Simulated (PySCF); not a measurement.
Gas-phase reaction: 2 GeH2Cl2 + Cl2 ⇌ 2 GeHCl3 + 2 H

Computed with PySCF and rigid-rotor harmonic-oscillator thermochemistry at 1 bar. † marks an energy on the PBE0/def2-TZVP geometry and frequencies; other levels use their own. CCSD(T) freezes the core. 6-31G* has spherical d functions here. Open shells (unrestricted): H (multiplicity 2); the rest are closed-shell singlets. B3LYP is the form with VWN-RPA correlation. Ge: all electrons, no relativistic terms. CCSD(T) isn't extrapolated to the basis-set limit; its ΔH°(298 K) is 103.7 kJ in def2-SVP and 129.6 kJ in def2-TZVPP. The harmonic model lacks anharmonicity and excited electronic states, which grow with temperature; levels with a mode under 35 cm⁻¹ are left out.

ΔH° and ΔS° at 298 K: B3LYP/6-31G* 147 kJ, 64 J/K; B3LYP/def2-TZVP† 159 kJ, 64 J/K; CCSD(T)/def2-SVP† 104 kJ, 64 J/K; HF/6-31G* 24 kJ, 62 J/K.

Task: With the heat capacities included, give log10 K (1 bar) at 600, 800, 1800, 2000, 2500 K from B3LYP/6-31G*, B3LYP/def2-TZVP†, CCSD(T)/def2-SVP†, HF/6-31G*.

Result: 
```csv
T (K),B3LYP/6-31G*,B3LYP/def2-TZVP†,CCSD(T)/def2-SVP†,HF/6-31G*
600,-9.1,-10.2,-5.3,1.5
800,-5.7,-6.5,-2.9,2.2
1800,0.3,0.0,1.6,3.8
2000,0.8,0.5,2.0,4.0
2500,1.8,1.5,2.7,4.3
```
